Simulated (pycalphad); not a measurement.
# Freezing of Zn-Sn alloys with rising Sn

Source of the numbers: pycalphad with the COST 507 light-alloy database (1999); pressure 1 atm. The data set is of 1999 and partly superseded. Phase fractions are per mole of atoms.

Scheil-Gulliver runs (no diffusion in the solid, steps of 2 K) beside full equilibrium.

| alloy | liquidus (K) | Scheil, half solid (K) | Scheil, 80 % solid (K) | Scheil, invariant end (K) | liquid left at that end | equilibrium solidus (K) |
|---|---|---|---|---|---|---|
| Zn-32.4Sn (at.%) | 636 | 567 | at the invariant end | 472 | 0.37 | 472 |
| Zn-48.6Sn (at.%) | 611 | at the invariant end | at the invariant end | 472 | 0.56 | 472 |
| Zn-64.8Sn (at.%) | 567 | at the invariant end | at the invariant end | 472 | 0.75 | 472 |
